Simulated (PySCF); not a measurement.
Gas-phase reaction: SiO + C₃H₇ (i-propyl) + 3 H = (CH₃)₃SiOH

Computed with PySCF and rigid-rotor harmonic-oscillator thermochemistry at 1 bar. † marks an energy on the PBE0/def2-TZVP geometry and frequencies; other levels use their own. MP2 and CCSD(T) freeze the core. 6-31G* has spherical d functions here. Open shells (unrestricted): C₃H₇ (i-propyl) (multiplicity 2), H (multiplicity 2); the rest are closed-shell singlets. B3LYP is the form with VWN-RPA correlation. MP2 isn't extrapolated to the basis-set limit; its ΔH°(298 K) is -1035.5 kJ in def2-SVP and -1105.1 kJ in def2-TZVPP. CCSD(T) isn't extrapolated to the basis-set limit. The harmonic model lacks anharmonicity and excited electronic states, which grow with temperature; levels with a mode under 35 cm⁻¹ are left out. Internal rotation in C₃H₇ (i-propyl), (CH₃)₃SiOH is treated as a harmonic vibration of one conformer, which makes the entropy rough. Warning, large T1 diagnostic: SiO (CCSD(T)/def2-SVP†).

ΔH° and ΔS° at 298 K: B3LYP/6-31G* -1070 kJ, -477 J/K; BLYP/def2-TZVP† -1041 kJ, -478 J/K; CCSD(T)/def2-SVP† -1048 kJ, -478 J/K; M06-2X/def2-TZVP† -1131 kJ, -478 J/K; MP2/def2-SVP† -1036 kJ, -478 J/K.

Problem. With the heat capacities included, give log10 K (1 bar) at 600, 800, 1200, 1600, 2500 K from B3LYP/6-31G*, BLYP/def2-TZVP†, CCSD(T)/def2-SVP†, M06-2X/def2-TZVP†, MP2/def2-SVP†.

Solution. 
```tsv
T (K)	B3LYP/6-31G*	BLYP/def2-TZVP†	CCSD(T)/def2-SVP†	M06-2X/def2-TZVP†	MP2/def2-SVP†
600	68.0	65.4	66.1	73.3	65.0
800	44.6	42.7	43.2	48.6	42.3
1200	21.2	19.9	20.2	23.8	19.7
1600	9.5	8.6	8.8	11.5	8.4
2500	-3.0	-3.6	-3.5	-1.7	-3.7
```
